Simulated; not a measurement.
**Metal–Cl bond length (Å) in related cells**

A. MnCl2 (R-3m), parallel moments
B. FeCl2 (R-3m), parallel moments
C. CoCl2 (R-3m), parallel moments
D. NiCl2 (R-3m), parallel moments

Plane-wave PAW calculations with the program, its default PAW set. Each column's cells are at rest at that level. The structures are the rest points that the relaxations reached, not proven lowest. The d electrons get no Hubbard U. Atoms count as bonded under 1.18 times the sum of their covalent radii (1.35 for H and a metal); two metal atoms count in their first shell alone, and not where both have two or more other neighbours (but for close pairs of Ga, In, Hg or Tl). Mean, with the range where bonds differ.

```csv
system,PBE+D3(BJ)
A,2.529
B,2.453
C,2.420
D,2.386
```

With PBE+D3(BJ) the value is lowest for D and highest for A.
